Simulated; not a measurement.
# TaAs in P6₃/mmc

Space group P6₃/mmc (No. 194); a = b = 3.380 Å, c = 7.075 Å, α = β = 90.00°, γ = 120.00°

| atom | site | symmetry | x | y | z |
|---|---|---|---|---|---|
| Ta | 2a | -3m. | 0.0000 | 0.0000 | 0.0000 |
| As | 2c | -6m2 | 0.3333 | 0.6667 | 0.2500 |

### Question
How many optical modes are there at Γ, of which symmetry, and which show in IR and Raman spectra?

### Answer
Point group 6/mmm, 4 atoms in the primitive cell, 12 modes. Γ = B1g + E2g + 2A2u + B2u + 2E1u + E2u. Acoustic: A2u + E1u. IR active: A2u + E1u. Raman active: E2g. Silent: B1g + B2u + E2u. (Labels as in phonopy's character tables, standard setting.)

The structure was relaxed: PBE, not spin-polarised, no dispersion term. These elements were put into this structure type; it need not be a real phase. By spglib and pymatgen, symprec 0.01 Å.
